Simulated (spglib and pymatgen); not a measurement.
Total pair distribution g(r) of the ideal crystal, all pairs weighted alike, broadened by a Gaussian of σ = 0.08 Å:

```
r (Å) | g(r)
      1.9 |  0.00
      2.0 |  0.05
      2.1 | ####### 0.84
      2.2 | ############################ 3.47
      2.3 | ############################## 3.67
      2.4 | ######## 0.93
      2.5 |  0.05
      2.6 | # 0.09
      2.7 | ###### 0.68
      2.8 | ######### 1.07
      2.9 | #### 0.45
      3.0 | ######## 0.92
      3.1 | ############### 1.78
      3.2 | ###### 0.75
      3.3 | ## 0.19
      3.4 | ######### 1.09
      3.5 | ################# 2.06
      3.6 | ######## 0.92
      3.7 | ####### 0.87
      3.8 | ###################### 2.73
      3.9 | ################ 1.98
      4.0 | ## 0.30
      4.1 |  0.01
      4.2 | # 0.08
      4.3 | ####### 0.82
      4.4 | #################### 2.48
      4.5 | ############### 1.85
      4.6 | ### 0.41
      4.7 | ### 0.40
      4.8 | ###### 0.77
      4.9 | ############ 1.43
      5.0 | ####### 0.89
      5.1 | ##### 0.65
      5.2 | ######### 1.12
      5.3 | ########### 1.30
      5.4 | ######### 1.14
      5.5 | ## 0.30
      5.6 |  0.06
      5.7 | ### 0.38
      5.8 | ######### 1.14
      5.9 | ######### 1.16
      6.0 | ##### 0.57
```

To which candidate does the pair distribution belong?
A) TmTlTe2, R-3m, hexagonal axes (No. 166), a = b = 4.4059 Å, c = 24.3772 Å, α = β = 90.00°, γ = 120.00°
B) CsTmO2, P6₃/mmc (No. 194), a = b = 3.4723 Å, c = 13.6119 Å, α = β = 90.00°, γ = 120.00°
C) Tm2TeS2, Immm (No. 71), a = 4.1196 Å, b = 5.2719 Å, c = 13.2488 Å, α = β = γ = 90.00°
D) Tm2TeO2, P6₃/mmc (No. 194), a = b = 3.8327 Å, c = 14.1481 Å, α = β = 90.00°, γ = 120.00°

D, Tm2TeO2, P6₃/mmc (No. 194), a = b = 3.8327 Å, c = 14.1481 Å, α = β = 90.00°, γ = 120.00°

Other candidates: CsTmO2, DFT-relaxed, Materials Project mp-753799; Tm2TeS2, DFT-relaxed, Materials Project mp-1216554; TmTlTe2, DFT-relaxed, Materials Project mp-1008561.

Coordinates from mp-1101266 of the Materials Project (computed, not measured). By spglib and pymatgen, symprec 0.01 Å.
